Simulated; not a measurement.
Spin states of [Ge2H5]+, started from a rough xTB geometry. Each multiplicity (1, 3) was relaxed separately from this start (or a copy with other small noise):

```xyz
7

Ge     1.3081    -0.1479     0.0089
Ge    -1.1497     0.1101     0.0199
H      2.3033     0.9744    -0.0427
H      2.1567    -1.4249     0.0642
H     -1.5812    -0.3393     1.3555
H     -1.3808     1.5979    -0.2412
H     -1.6564    -0.7702    -1.1646
```

Charge 1. Energies are electronic, without zero-point terms. Only these multiplicities were tried. The multiplicity alone is fixed; the spatial state is the one that the search reached.

**Question.** Give the order of the spin states from PBE/def2-TZVP (unrestricted).

**Answer.** Singlet < triplet. The singlet lies lowest; the triplet follows 42.3 kcal/mol above it.

```csv
state,ΔE (kcal/mol),<S²>,point group,bonding,Hessian
singlet,0.0,0.00,Cs,same bonds,minimum
triplet,42.3,2.00,Cs,same bonds,minimum
```

- singlet: Distances (Å): Ge1–Ge2 2.469, Ge1–H3 1.549, Ge1–H4 1.549, Ge2–H5 1.544, Ge2–H6 1.534, Ge2–H7 1.534; angles (°): Ge2–Ge1–H3 124.5, Ge2–Ge1–H4 124.5, H3–Ge1–H4 111.0, Ge1–Ge2–H5 98.5, Ge1–Ge2–H6 104.9, Ge1–Ge2–H7 104.8, H5–Ge2–H6 114.2, H5–Ge2–H7 114.2 (the first ones only).
- triplet: Bond lengths (Å): Ge1–Ge2 2.819, Ge1–H3 1.563, Ge1–H4 1.563, Ge2–H5 1.536, Ge2–H6 1.536, Ge2–H7 1.534; angles (°): Ge2–Ge1–H3 90.6, Ge2–Ge1–H4 90.5, H3–Ge1–H4 121.1, Ge1–Ge2–H5 95.7, Ge1–Ge2–H6 95.7, Ge1–Ge2–H7 100.8, H5–Ge2–H6 118.5, H5–Ge2–H7 118.3 (the first ones only).
